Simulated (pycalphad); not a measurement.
An equivalent pycalphad script:

```python
from pycalphad import Database, equilibrium, calculate, variables as v
import numpy as np
db = Database('COST507.tdb')
comps = ['ZN', 'MG', 'VA']
phases = ['HCP_A3', 'HCP_ZN', 'LAVES_C14', 'LIQUID', 'MG2ZN11', 'MG2ZN3', 'MG7ZN3', 'MGZN', 'MGZN2']
eq = equilibrium(db, comps, phases, {v.X('MG'): 0.222, v.T: np.arange(1150, 349, -25), v.P: 101325, v.N: 1}, output=['HM', 'SM'])
```

Source of the numbers: pycalphad with the COST 507 light-alloy database (1999); pressure 1 atm. These are 1990s assessments: newer ones move some temperatures and phases. Amounts are mole fractions of atoms. Kinetics are ignored, which matters at the lower temperatures.

Results at three of the temperatures:

```
T = 800.00 K, P = 101325 Pa, N = 1 mol of atoms
G = -46832 J/mol, H = 13140 J/mol, S = 74.96 J/(mol K)  (SER reference)
chemical potentials (J/mol): Zn -44440, Mg -55213
phase             fraction      x(Zn)      x(Mg)
LIQUID              0.7311     0.8182     0.1818
LAVES_C14           0.2689     0.6688     0.3312
```

```
T = 625.00 K, P = 101325 Pa, N = 1 mol of atoms
G = -35088 J/mol, H = 832 J/mol, S = 57.47 J/(mol K)  (SER reference)
chemical potentials (J/mol): Zn -29944, Mg -53115
phase             fraction      x(Zn)      x(Mg)
MG2ZN11             0.6131     0.8462     0.1538
LAVES_C14           0.3869     0.6700     0.3300
```

```
T = 475.00 K, P = 101325 Pa, N = 1 mol of atoms
G = -27023 J/mol, H = -3369 J/mol, S = 49.80 J/(mol K)  (SER reference)
chemical potentials (J/mol): Zn -21310, Mg -47042
phase             fraction      x(Zn)      x(Mg)
MG2ZN11             0.6187     0.8462     0.1538
LAVES_C14           0.3813     0.6674     0.3326
```

Changes of the phase set, refined by bisection:

```csv
T (°C),phases above,phases below
558.0,LIQUID,LAVES_C14 + LIQUID
381.3,LAVES_C14 + LIQUID,LAVES_C14 + MG2ZN11
```

Database names, with the compositions (at.%) that they take in these runs: LAVES_C14: Zn 67 Mg 33; MG2ZN11: Zn 85 Mg 15.
